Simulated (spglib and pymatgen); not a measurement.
## Y(Fe2Si)2 structure problem

Space group P4₂/mnm (No. 136); a = b = 7.0846 Å, c = 3.7599 Å, α = β = γ = 90.00°

```
atom  site  symmetry       x       y       z
----  ----  --------  ------  ------  ------
Y       2b      m.mm  0.0000  0.0000  0.5000
Fe      8i       m..  0.0857  0.3543  0.0000
Si      4g      m.2m  0.2809  0.2809  0.5000
```

**Question.** Which lines does a powder of this crystal give with neutron radiation (λ = 1.5401 Å)?

**Answer.** Simulated powder pattern, neutron, λ = 1.5401 Å (kinematic, ideal powder, no thermal factors, coherent scattering alone; the 30 strongest lines at most, above 1 %, up to 2θ = 90°):

| 2θ (°) | d (Å) | I/Imax (%) | hkl |
|---|---|---|---|
| 17.68 | 5.010 | 33 | (110) |
| 29.67 | 3.007 | 9.7 | (111) |
| 35.81 | 2.505 | 6.6 | (220) |
| 37.06 | 2.423 | 84 | (211) |
| 40.21 | 2.240 | 51 | (310) |
| 43.36 | 2.085 | 99 | (221) |
| 46.15 | 1.965 | 6.8 | (320) |
| 47.17 | 1.925 | 100 | (311) |
| 48.36 | 1.880 | 53 | (002) |
| 51.54 | 1.771 | 5.7 | (400) |
| 51.89 | 1.760 | 9.0 | (112) |
| 53.25 | 1.718 | 33 | (410) |
| 59.04 | 1.563 | 22 | (411) |
| 64.65 | 1.440 | 47 | (312) |
| 67.31 | 1.389 | 21 | (510) |
| 69.07 | 1.358 | 7.2 | (322) |
| 71.01 | 1.326 | 42 | (431)+(501) |
| 71.65 | 1.316 | 28 | (520) |
| 73.36 | 1.289 | 6.8 | (402) |
| 74.77 | 1.268 | 41 | (412) |
| 75.88 | 1.252 | 17 | (440) |
| 76.65 | 1.242 | 5.4 | (521) |
| 82.71 | 1.165 | 24 | (213) |
| 83.53 | 1.156 | 9.2 | (531) |
| 85.77 | 1.132 | 7.5 | (432) |
| 86.79 | 1.121 | 37 | (223) |
| 86.85 | 1.120 | 16 | (620) |
| 87.13 | 1.117 | 31 | (512) |
| 87.60 | 1.113 | 14 | (611) |
| 89.50 | 1.094 | 42 | (313) |

The structure is the DFT-relaxed one (GGA, GGA+U or r2SCAN) of Materials Project entry mp-1104575. (spglib and pymatgen; tolerance 0.01 Å.)
